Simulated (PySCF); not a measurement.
C3H3BrF2, SMILES C/C(=C(\F)Br)F. Atoms are numbered in the order given.

```xyz
9

C     -0.1780    -2.8013     0.0000
C      0.2873    -1.3886     0.0000
F      1.6183    -1.2302     0.0000
C     -0.4957    -0.3025     0.0000
F     -1.8246    -0.4130     0.0000
Br     0.1439     1.4642     0.0000
H      0.2056    -3.3282    -0.8896
H      0.2056    -3.3282     0.8896
H     -1.2739    -2.8496     0.0000
```
Charge 0, spin multiplicity 1.

Geometry optimised at B3LYP-D3(BJ)/def2-SVP.

The numbers are results of PBE/def2-TZVP (PySCF), not measurements.

Symmetry labels are those of the subgroup Cs that the program uses (full group Cs).

### Question
List the valence orbital energies around the gap with their symmetry. (Estimate from the structure and the level; the computed values follow.)

### Answer

```csv
orbital,symmetry,energy (eV)
HOMO−7,A",-11.32
HOMO−6,A',-10.29
HOMO−5,A",-10.16
HOMO−4,A',-9.93
HOMO−3,A',-8.96
HOMO−2,A",-8.00
HOMO−1,A',-7.45
HOMO,A",-5.79
LUMO,A',-1.15
LUMO+1,A",-0.81
LUMO+2,A',0.48
LUMO+3,A',0.85
```
